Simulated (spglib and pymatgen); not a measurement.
Space group Cmcm (No. 63); a = 6.5258 Å, b = 11.5597 Å, c = 6.4751 Å, α = β = γ = 90.00°

```csv
atom,site,symmetry,x,y,z
Li,4c,m2m,0.0000,0.0334,0.2500
B,4c,m2m,0.0000,0.6013,0.2500
C,8f,m..,0.0000,0.2098,0.6320
O,8f,m..,0.0000,0.1201,0.5304
O,8f,m..,0.0000,0.6830,0.0646
F,8g,..m,0.3231,0.0344,0.2500
```

Q: Expand the sites to the full conventional cell.

A: 40 atoms, in fractional coordinates:

| atom | x | y | z |
|---|---|---|---|
| Li | 0.0000 | 0.0334 | 0.2500 |
| Li | 0.0000 | 0.9666 | 0.7500 |
| Li | 0.5000 | 0.4666 | 0.7500 |
| Li | 0.5000 | 0.5334 | 0.2500 |
| B | 0.0000 | 0.3987 | 0.7500 |
| B | 0.0000 | 0.6013 | 0.2500 |
| B | 0.5000 | 0.1013 | 0.2500 |
| B | 0.5000 | 0.8987 | 0.7500 |
| C | 0.0000 | 0.2098 | 0.6320 |
| C | 0.0000 | 0.2098 | 0.8680 |
| C | 0.0000 | 0.7902 | 0.1320 |
| C | 0.0000 | 0.7902 | 0.3680 |
| C | 0.5000 | 0.2902 | 0.1320 |
| C | 0.5000 | 0.2902 | 0.3680 |
| C | 0.5000 | 0.7098 | 0.6320 |
| C | 0.5000 | 0.7098 | 0.8680 |
| O | 0.0000 | 0.1201 | 0.5304 |
| O | 0.0000 | 0.1201 | 0.9696 |
| O | 0.0000 | 0.8799 | 0.0304 |
| O | 0.0000 | 0.8799 | 0.4696 |
| O | 0.5000 | 0.3799 | 0.0304 |
| O | 0.5000 | 0.3799 | 0.4696 |
| O | 0.5000 | 0.6201 | 0.5304 |
| O | 0.5000 | 0.6201 | 0.9696 |
| O | 0.0000 | 0.3170 | 0.5646 |
| O | 0.0000 | 0.3170 | 0.9354 |
| O | 0.0000 | 0.6830 | 0.0646 |
| O | 0.0000 | 0.6830 | 0.4354 |
| O | 0.5000 | 0.1830 | 0.0646 |
| O | 0.5000 | 0.1830 | 0.4354 |
| O | 0.5000 | 0.8170 | 0.5646 |
| O | 0.5000 | 0.8170 | 0.9354 |
| F | 0.1769 | 0.4656 | 0.7500 |
| F | 0.1769 | 0.5344 | 0.2500 |
| F | 0.3231 | 0.0344 | 0.2500 |
| F | 0.3231 | 0.9656 | 0.7500 |
| F | 0.6769 | 0.0344 | 0.2500 |
| F | 0.6769 | 0.9656 | 0.7500 |
| F | 0.8231 | 0.4656 | 0.7500 |
| F | 0.8231 | 0.5344 | 0.2500 |

Structure: Materials Project mp-1105683, relaxed with DFT. Analysis: spglib and pymatgen, 0.01 Å.
